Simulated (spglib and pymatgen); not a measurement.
This cell was written in a non-standard basis with a shifted origin.

```cif
data_B2Co3Er
_chemical_formula_sum 'B2 Co3 Er1'
_space_group_name_H-M_alt 'P 1'
_space_group_IT_number 1
_cell_length_a 8.57668
_cell_length_b 4.95175
_cell_length_c 5.77304
_cell_angle_alpha 64.604
_cell_angle_beta 137.972
_cell_angle_gamma 150.000
loop_
_space_group_symop_operation_xyz
  'x, y, z'
loop_
_atom_site_label
_atom_site_type_symbol
_atom_site_fract_x
_atom_site_fract_y
_atom_site_fract_z
_atom_site_occupancy
B1 B 0.63424 0.13702 0.15205 1
B2 B 0.96757 0.13702 0.15205 1
Co1 Co 0.30090 0.63702 0.65205 1
Co2 Co 0.80090 0.13702 0.65205 1
Co3 Co 0.30090 0.13702 0.65205 1
Er1 Er 0.30090 0.13702 0.15205 1
```

What is the symmetry of this crystal? Give space group, standard cell and sites.

Hexagonal, point group 6/mmm, Pearson symbol hP6; the primitive cell holds 6 atoms. Sites, in one of the equivalent choices of origin:

Space group P6/mmm (No. 191); a = b = 4.9517 Å, c = 2.9678 Å, α = β = 90.00°, γ = 120.00°

```tsv
atom	site	symmetry	x	y	z
Er	1a	6/mmm	0.0000	0.0000	0.0000
Co	3g	mmm	0.5000	0.5000	0.5000
B	2c	-6m2	0.3333	0.6667	0.0000
```

The structure is the DFT-relaxed one (GGA, GGA+U or r2SCAN) of Materials Project entry mp-5353. Analysis: spglib and pymatgen, 0.01 Å.
